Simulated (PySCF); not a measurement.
Gas-phase reaction: Ga(CH3)3 + 3 C3H4 (allene) = GaH + 4 C3H5 (allyl)

Energies from PySCF, thermal terms from the rigid-rotor harmonic-oscillator model, ideal gas at 1 bar. S°(298 K) at PBE0/def2-TZVP differs from the NASA 1993 table for C3H5 (allyl) (-17 J/mol/K); whether the harmonic model or the table's entry is off was not settled. † marks an energy on the PBE0/def2-TZVP geometry and frequencies; other levels use their own. CCSD(T) freezes the core. 6-31G* has spherical d functions here. Open shells (unrestricted): C3H5 (allyl) (multiplicity 2); the rest are closed-shell singlets. Ga: all electrons, no relativistic terms. Methyl groups turn as free rotors in Ga(CH3)3. GaH: computed as isolated molecules; such fragments, hydroxides, amides, oligomers or adducts are transient or little studied in the gas. CCSD(T) isn't extrapolated to the basis-set limit. The harmonic model lacks anharmonicity and excited electronic states, which grow with temperature; levels with a mode under 35 cm⁻¹ are left out. Warning, spin contamination: C3H5 (allyl) (CCSD(T)/def2-SVP†, HF/6-31G*, HF/def2-TZVP†).

```json
[
 {"level": "CCSD(T)/def2-SVP†", "ΔE electronic, kJ": "303", "ΔH°(298 K), kJ": "294", "ΔS°(298 K), J/K": "147", "ΔG°(1800 K), kJ": "28"},
 {"level": "HF/6-31G*", "ΔE electronic, kJ": "2", "ΔH°(298 K), kJ": "-23", "ΔS°(298 K), J/K": "155", "ΔG°(1800 K), kJ": "-321"},
 {"level": "HF/def2-TZVP†", "ΔE electronic, kJ": "26", "ΔH°(298 K), kJ": "17", "ΔS°(298 K), J/K": "147", "ΔG°(1800 K), kJ": "-249"},
 {"level": "PBE/def2-TZVP†", "ΔE electronic, kJ": "332", "ΔH°(298 K), kJ": "323", "ΔS°(298 K), J/K": "147", "ΔG°(1800 K), kJ": "57"},
 {"level": "PBE0/def2-SVP†", "ΔE electronic, kJ": "284", "ΔH°(298 K), kJ": "275", "ΔS°(298 K), J/K": "147", "ΔG°(1800 K), kJ": "9"}
]
```
ΔH° is lowest at HF/6-31G* and highest at PBE/def2-TZVP†. No reference value is set beside these.
